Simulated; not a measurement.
# 1T-SnTe2 monolayer in a perpendicular field

What dipole does a perpendicular field induce in the 1T-SnTe2 monolayer? A positive field points along +c.

Calculated with an electronic-structure code; plane-wave DFT, PBE-D3(BJ), built-in PAW (set soft_1); PAW set soft_1.

This is a report of a sequence of runs, with most program output left out.

### 1. The starting structure

The cell holds 3 atoms: 2 Te and 1 Sn. Its edges and angles: a = 3.785 Å, b = 3.785 Å, c = 37.002 Å, α = 90.0°, β = 90.0°, γ = 120.0°. Vacuum lies along c.

### 2. Relaxing the slab

The starting cell is a guess, so the in-plane lattice and the atoms are relaxed first, with the slab cut off from its images along the normal.

Input file input.yaml:

```yaml
crystal:
  lattice:
    - [3.784553, 0.0, 0.0]
    - [-1.8922765, 3.27751904, 0.0]
    - [0.0, 0.0, 37.0023461016]
  atoms:
    - { symbol: Te, position: [0.6666666667, 0.3333333333, 0.4594303278] }
    - { symbol: Sn, position: [0.0, 0.0, 0.5] }
    - { symbol: Te, position: [0.3333333333, 0.6666666667, 0.5405696722] }
  periodic: [true, true, false]
kpoints:
  mp_grid: { grid: [12, 12, 1] }
hamiltonian:
  xc: pbe
  dispersion: d3bj
  pseudopotentials: { kind: paw, paw: { folder: soft_1 } }
scf:
  occupations: { method: fermi_dirac, width: 0.05 }
  convergence: { dr2_threshold: 1.0e-09 }
relax:
  f_tol: 0.004
  max_steps: 90
  cell: {}
output:
  write_potential: true
  write_density: true
  volumetric_format: npy
```

Started as:

```
dft run input.yaml --threads 2 --pin off --max-ram 3072MiB --backend cpu --events-out ev --progress --plain --runs-dir out
```

Run time: 44 s. Hardware: 2 threads of Intel Xeon Platinum 8375C at 2.90GHz (Ice Lake), shared host; peak memory 1 GiB; 86 s of CPU time.

Relaxation path:

| step | energy less that of the first step (eV) | largest force component (eV/Å) | volume (Å³) |
| --- | --- | --- | --- |
| 1 | 0.0000 | 5.0060 | 458.98 |
| 2 | -1.5012 | 1.8481 | 467.11 |
| 3 | -1.9718 | 0.6460 | 503.80 |
| 4 | -2.0512 | 0.1594 | 522.96 |
| 5 | -2.0571 | 0.0201 | 529.50 |
| 6 | -2.0572 | 0.0008 | 530.32 |
| 7* | -2.0584 | 0.0011 | 530.32 |

Relaxation steps marked * repeat the geometry before them on a plane-wave basis chosen anew for their cell, so energy and pressure can jump there.

Forces are held to the 12 operations that the run works with; a distortion that breaks them can't arise in this run.

| cell as run | before | after | change |
| --- | --- | --- | --- |
| a (Å) | 3.785 | 4.068 | +7.5 % |
| b (Å) | 3.785 | 4.068 | +7.5 % |

The atoms that moved most (Å, along periodic axes as changes of fractional coordinates times the final cell, across vacuum about the mean position):

| atom | dx | dy | dz | length |
| --- | --- | --- | --- | --- |
| Te1 | 0.000 | 0.000 | -0.291 | 0.291 |
| Te3 | 0.000 | 0.000 | 0.291 | 0.291 |

Final coordinates:

```xyz
3
Lattice="4.0681 0.0000 0.0000 -2.0340 3.5231 0.0000 0.0000 0.0000 37.0023" Properties=species:S:1:pos:R:3
Te    2.0340    1.1744   16.7092
Sn    0.0000    0.0000   18.5012
Te    0.0000    2.3487   20.2931
```

Numbers from this step:

* energy at zero smearing: -19985.4822 eV

The lattice constant a goes from 3.785 to 4.068 Å.

### 3. Single point, field 0

A sawtooth potential applies the field, turning back in the middle of the vacuum. With the dipole correction the typed value is the field outside the slab. The induced dipole is small, so the SCF threshold is tight.

The cell differs from the one that the last finished run ended in (c 37.002 → 21.584 Å).

Input file input.yaml:

```yaml
crystal:
  lattice:
    - [4.068081726, 0.0, 0.0]
    - [-2.034040863, 3.5230621194, 0.0]
    - [0.0, 0.0, 21.5838660674]
  atoms:
    - { symbol: Te, position: [0.6666666667, 0.3333333333, 0.4169781249] }
    - { symbol: Sn, position: [0.0, 0.0, 0.5] }
    - { symbol: Te, position: [0.3333333333, 0.6666666667, 0.5830218751] }
kpoints:
  mp_grid: { grid: [12, 12, 1] }
  band_path:
    path: [[0, 0, 0], [0.5, 0, 0], [0.33333333, 0.33333333, 0], [0, 0, 0]]
    npoints: 16
hamiltonian:
  xc: pbe
  dispersion: d3bj
  pseudopotentials: { kind: paw, paw: { folder: soft_1 } }
scf:
  occupations: { method: fermi_dirac, width: 0.02585 }
  convergence: { dr2_threshold: 1.0e-10 }
efield:
  axis: 3
  dipole_correction: true
  ramp_position: 0.97
  ramp_width: 0.06
  amplitude: 0
output:
  dos: { projected: true, e_range: [-6, 5] }
  write_potential: true
  write_density: true
  volumetric_format: npy
  elf: true
```

Elapsed: 13 s, on 2 threads; peak memory 0.81 GiB.

This step gave:

```yaml
energy_at_zero_smearing: -19985.4833 eV
work_function_upper_face: 5.006 eV
dipole_along_the_normal: -4.72e-8 e·Å
```

Running mean over a fixed 2.7 Å (it still follows the layers) of the planar mean; the ramp of the sawtooth is left out. Table of electron's electrostatic potential energy less the Fermi level by z:

| z (Å) | electron's electrostatic potential energy less the Fermi level (eV) |
| --- | --- |
| 2.88 | 5.01 |
| 3.31 | 5.01 |
| 3.74 | 5.01 |
| 4.17 | 5.01 |
| 4.60 | 5.00 |
| 5.04 | 5.00 |
| 5.47 | 4.99 |
| 5.90 | 4.95 |
| 6.33 | 4.83 |
| 6.76 | 4.42 |
| 7.19 | 3.28 |
| 7.63 | 1.89 |
| 8.06 | 0.436 |
| 8.49 | -1.03 |
| 8.92 | -2.37 |
| 9.35 | -3.59 |
| 9.78 | -4.14 |
| 10.22 | -4.23 |
| 10.65 | -4.25 |
| 10.94 | -4.25 |
| 11.37 | -4.23 |
| 11.80 | -4.14 |
| 12.23 | -3.59 |
| 12.66 | -2.37 |
| 13.09 | -1.03 |
| 13.53 | 0.436 |
| 13.96 | 1.89 |
| 14.39 | 3.28 |
| 14.82 | 4.42 |
| 15.25 | 4.83 |
| 15.68 | 4.95 |
| 16.12 | 4.99 |
| 16.55 | 5.00 |
| 16.98 | 5.00 |
| 17.41 | 5.01 |
| 17.84 | 5.01 |
| 18.27 | 5.01 |
| 18.71 | 5.01 |

The density of states has structure finer than the step of the table below, so its rows give means over 0.25 eV, whole bins alone (the curve runs from -6 to 1.99 eV). Peaks (eV: height): -5.940: 5.59, -3.990: 3.85, -2.690: 7.72, -1.700: 2.88, -1.200: 10.5, -0.760: 4.01, 0.620: 4.26.

The density of states by energy, zero at the Fermi level; means over each step:

| energy (eV) | density of states (states/eV a cell) |
| --- | --- |
| -4.75 | 0 |
| -4.50 | 0.419 |
| -4.25 | 1.56 |
| -4.00 | 2.11 |
| -3.75 | 1.05 |
| -3.50 | 1.39 |
| -3.25 | 1.68 |
| -3.00 | 2.23 |
| -2.75 | 3.61 |
| -2.50 | 2.18 |
| -2.25 | 2.15 |
| -2.00 | 1.62 |
| -1.75 | 1.74 |
| -1.50 | 2.81 |
| -1.25 | 5.10 |
| -1.00 | 2.77 |
| -0.75 | 2.93 |
| -0.50 | 2.40 |
| -0.25 | 1.46 |
| 0.00 | 1.50 |
| 0.25 | 0.926 |
| 0.50 | 1.77 |
| 0.75 | 1.59 |
| 1.00 | 1.10 |
| 1.25 | 1.01 |
| 1.50 | 0.764 |
| 1.75 | 0 |

Projected DOS per atom over height of the atomic layer and energy from the Fermi level. Layers: Te Sn Te from below.

Values in states/eV, 22 rows by 3 columns, each cell a mean:
```
0.00 0.00 0.00
0.29 0.27 0.29
0.33 0.31 0.33
0.65 0.53 0.65
0.36 0.31 0.36
0.56 0.20 0.56
0.93 0.07 0.93
1.32 0.14 1.32
1.97 0.28 1.97
1.30 0.27 1.30
0.66 0.38 0.66
0.70 0.57 0.70
1.03 0.78 1.03
0.88 0.74 0.88
0.55 0.55 0.55
0.39 0.39 0.39
0.59 0.68 0.59
0.33 0.41 0.33
0.00 0.00 0.00
0.00 0.00 0.00
0.00 0.00 0.00
0.19 0.22 0.19
```
Columns: height of the atomic layer (Å) from 9 to 12.6; rows upwards: energy from the Fermi level (eV) from -5.96 to 1.96.

Electronic bands along the path, in eV, zero at the Fermi level:

| point | band 20 | band 21 | band 22 | band 23 | band 24 | band 25 | band 26 | band 27 |
| --- | --- | --- | --- | --- | --- | --- | --- | --- |
| Γ | -0.48 | -0.48 | 0.00 | 0.00 | 0.96 | 2.70 | 3.30 | 3.30 |
| halfway | -2.17 | -1.59 | -1.27 | -0.14 | 0.83 | 3.27 | 4.10 | 4.24 |
| M | -2.65 | -2.22 | -1.23 | -0.47 | -0.22 | 3.12 | 3.74 | 4.17 |
| halfway | -3.15 | -2.81 | -1.19 | -1.16 | 0.50 | 3.73 | 3.85 | 4.33 |
| K | -3.71 | -3.54 | -1.24 | -1.24 | 0.55 | 3.86 | 3.86 | 4.78 |
| halfway | -2.98 | -1.78 | -1.17 | -0.76 | 1.25 | 3.37 | 4.05 | 4.42 |
| Γ | -0.48 | -0.48 | 0.00 | 0.00 | 0.96 | 2.70 | 3.30 | 3.30 |

Electrostatic potential energy in the ca plane at fractional y = 0.000, with atoms of Sn within 0.2 Å of it. With pseudopotentials it is smooth inside the atoms' cores, unlike the true potential.

Ten even steps from '0' (-18 eV) to '9' (4 eV), each cell a mean:
```
99999999999999999999861077016899999999999999
99999999999999999999873000037899999999999999
99999999999999999998886422468888999999999999
99999999999999999987778777787778899999999999
99999999999999999876678888887667899999999999
99999999999999999876568888886557899999999999
99999999999999999876678888887667899999999999
99999999999999999988887655678888999999999999
99999999999999999998875100157889999999999999
99999999999999999999872033016899999999999999
99999999999999999999860299206899999999999999
```
Columns run along c (16.0 Å, from fractional 0.09 to 0.83 of the cell; values clipped at the 3rd and 97th percentile), rows up along a (4.1 Å). Atoms in or near the plane, at fractional coordinates: Sn at (0.50, 0.00).

ELF in the ca plane at fractional y = 0.000, with atoms of Sn within 0.2 Å of it. It is the smooth field of the valence electrons, not physical close to the nuclei.

Ten even steps from '0' (0.00) to '9' (0.72), each cell a mean:
```
00000000000000000001233100133210000000000000
00000000000000000122344322344322100000000000
00000000000000013456665433456665431000000000
00000000000000136888886433468888864100000000
00000000000001258998887422478889985310000000
00000000000001368998887421378889986310000000
00000000000000247998887433478889975210000000
00000000000000124677776444467777642100000000
00000000000000001234454433345443210000000000
00000000000000000001233200233211000000000000
00000000000000000000233100133200000000000000
```
Columns run along c (16.0 Å, from fractional 0.09 to 0.83 of the cell), rows up along a (4.1 Å). Atoms in or near the plane, at fractional coordinates: Sn at (0.50, 0.00).

Valence density in the ca plane at fractional y = 0.000, with atoms of Sn within 0.2 Å of it. It is the smooth field of the valence electrons, not physical close to the nuclei.

Values in units of 1e0 e/Å³, 6 rows by 16 columns, each cell a mean:
```
0.0 0.0 0.0 0.0 0.0 0.0 0.0 0.1 2.6 3.9 0.2 0.0 0.0 0.0 0.0 0.0
0.0 0.0 0.0 0.0 0.0 0.0 0.1 0.2 0.3 0.4 0.2 0.1 0.0 0.0 0.0 0.0
0.0 0.0 0.0 0.0 0.0 0.0 0.2 0.3 0.1 0.1 0.3 0.2 0.0 0.0 0.0 0.0
0.0 0.0 0.0 0.0 0.0 0.0 0.1 0.3 0.2 0.1 0.3 0.2 0.0 0.0 0.0 0.0
0.0 0.0 0.0 0.0 0.0 0.0 0.1 0.2 0.6 0.8 0.2 0.1 0.0 0.0 0.0 0.0
0.0 0.0 0.0 0.0 0.0 0.0 0.0 0.1 3.6 5.5 0.2 0.0 0.0 0.0 0.0 0.0
```
Columns run along c (16.0 Å, from fractional 0.09 to 0.83 of the cell), rows up along a (4.1 Å). Atoms in or near the plane, at fractional coordinates: Sn at (0.50, 0.00).

The work function of the upper face is 5.01 eV.

### 4. Single point, field 0.1 V/Å

input.yaml: that of step 3 with these lines changed.

```diff
@@ -24,7 +24,6 @@
   dipole_correction: true
-  ramp_position: 0.97
-  ramp_width: 0.06
-  amplitude: 0
+  ramp_position: 0.9305
+  ramp_width: 0.139
+  amplitude: 0.1
 output:
-  dos: { projected: true, e_range: [-6, 5] }
   write_potential: true
@@ -32,2 +31 @@
   volumetric_format: npy
-  elf: true
```

Wall time 13 s (2 threads); peak memory 0.69 GiB; 25 s of CPU time.

The dipole is 0.0489 e·Å.

### 5. Atoms held, field -0.1 V/Å

input.yaml: that of step 4 with these lines changed.

```diff
@@ -26,3 +26,3 @@
   ramp_width: 0.139
-  amplitude: 0.1
+  amplitude: -0.1
 output:
```

Run time: 12 s. Hardware: 2 threads; peak memory 0.68 GiB.

The dipole is -0.0489 e·Å.

### 6. Response, atoms held

This step: plane-wave DFT, PBE-D3(BJ), built-in PAW (set soft_1); response to a field along the normal, atoms held; PAW set soft_1.

The dipoles give the slope, and the difference of two potentials shows where the field is screened.

This step gave:

```yaml
equivalent_conductor_thickness_p_eps_0ae: 6.176 Å
distance_between_the_outer_atoms: 3.584 Å
```

The dipole of the cell by applied field:

| applied field (V/Å) | dipole of the cell (e·Å) |
| --- | --- |
| -0.1000 | -0.0489 |
| 0.0000 | 0 |
| 0.1000 | 0.0489 |

Local field over the applied field, running mean. From the potentials at -0.1 and 0.1 V/Å; running mean over 2.5 Å. The local field over applied field by z:

z (Å), local field over applied field and a bar:
```
      4.5      0.997 ##############################
      5.0      0.992 ##############################
      5.5      0.979 #############################
      6.0      0.944 ############################
      6.5      0.870 ##########################
      7.0      0.740 ######################
      7.5      0.573 #################
      8.0      0.395 ############
      8.5      0.227 ######
      9.0      0.101 ###
      9.5      0.043 #
     10.0      0.026 
     10.5      0.018 
     11.0      0.018 
     11.5      0.025 
     12.0      0.039 #
     12.5      0.086 ##
     13.0      0.202 ######
     13.5      0.366 ###########
     14.0      0.543 ################
     14.5      0.713 #####################
     15.0      0.852 ##########################
     15.5      0.935 ############################
     16.0      0.975 #############################
     16.5      0.991 ##############################
     17.0      0.997 ##############################
     17.5      0.999 ##############################
```

Electrons, planar mean, per unit field. The induced electron density by z:

z (Å), induced electron density (e/Å³ per V/Å) and a bar from the least value:
```
      4.5    0.00001 ###############
      5.0    0.00003 ###############
      5.5    0.00010 ###############
      6.0    0.00028 ################
      6.5    0.00070 ##################
      7.0    0.00160 #######################
      7.5    0.00295 #############################
      8.0    0.00314 ##############################
      8.5    0.00128 #####################
      9.0    0.00086 ###################
      9.5    0.00039 #################
     10.0   -0.00059 ############
     10.5   -0.00052 ############
     11.0    0.00037 #################
     11.5    0.00075 ###################
     12.0   -0.00031 ##############
     12.5   -0.00076 ###########
     13.0   -0.00117 #########
     13.5   -0.00290 #
     14.0   -0.00313 
     14.5   -0.00181 ######
     15.0   -0.00081 ###########
     15.5   -0.00032 #############
     16.0   -0.00012 ##############
     16.5   -0.00004 ###############
     17.0   -0.00001 ###############
     17.5    0.00000 ###############
```

By hand: between -0.1 and 0.1 V/Å the dipole changes by 0.09784 e·Å, a slope of 0.4892 e·Å²/V. A perfect conductor of thickness t has p = ε₀AEt, so t = 180.95 × 0.4892 / 14.332 = 6.18 Å (e/ε₀ = 180.95 V·Å, A in Å²).

The induced dipole is that of a conductor 6.18 Å thick.

### 7. Summary of results

```
gap without field                          : none
work function, upper face                  : 5.01 eV
equivalent conductor thickness, atoms held : 6.18 Å
```

What this shows: The induced dipole equals that of a perfect conductor 6.18 Å thick, while the outer atoms lie 3.58 Å apart. There is no gap over 0.03 eV, with or without the field. Spin-orbit coupling is left out, which matters for the bands of elements this heavy.

[Logs are printed without paths, hosts, clocks, repeated set-up lines and the standing remarks that a program may print on its own settings, such as how far it seeks lower states.]

[Hosts, paths, dates, database ids (printed as entryN), source tags and the programs' standing remarks are cut or masked in the printed files.]

[Maps of the electrostatic potential energy from the program leave out the sawtooth potential of an applied field or a dipole correction, so their vacuum need not be flat; planar profiles and work functions include it.]

[The density of states shown here was stored with 400 of the rows of the run's finer table, so its peaks can read low, often by over a quarter, or be missed, and its means over a window can be off by a tenth or more.]
